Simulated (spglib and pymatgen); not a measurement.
Simulated powder pattern, Cu Kα1, λ = 1.54056 Å (kinematic, ideal powder, no thermal factors, no anomalous dispersion; the 14 strongest lines at most, above 1 %, up to 2θ = 90°):

```
2θ (°)  I/Imax (%)
------  ----------
22.69         10.0
25.84          5.3
33.65          100
39.85           58
46.35          1.7
50.24          9.9
53.12           27
55.80          2.1
62.74          1.5
65.96           26
68.41           25
72.35          9.7
83.59          7.3
85.94          6.2
```

Problem. Pick the candidate that matches the pattern.
A) Ce5CuSn3, P6₃/mcm (No. 193), a = b = 9.4774 Å, c = 6.4492 Å, α = β = 90.00°, γ = 120.00°
B) Hf10CuSn7, P-31m (No. 162), a = b = 8.6203 Å, c = 5.8340 Å, α = β = 90.00°, γ = 120.00°
C) ErCuSn, P6₃/mmc (No. 194), a = b = 4.5205 Å, c = 7.2580 Å, α = β = 90.00°, γ = 120.00°
D) LiErSn, P6₃mc (No. 186), a = b = 9.2650 Å, c = 7.2408 Å, α = β = 90.00°, γ = 120.00°

Solution. C, ErCuSn, P6₃/mmc (No. 194), a = b = 4.5205 Å, c = 7.2580 Å, α = β = 90.00°, γ = 120.00°

Other candidates: Ce5CuSn3, DFT-relaxed, Materials Project mp-1190264; LiErSn, DFT-relaxed, Materials Project mp-984635; Hf10CuSn7, DFT-relaxed, Materials Project mp-1224607.

The structure is the DFT-relaxed one (GGA, GGA+U or r2SCAN) of Materials Project entry mp-1018685. (spglib and pymatgen; tolerance 0.01 Å.)
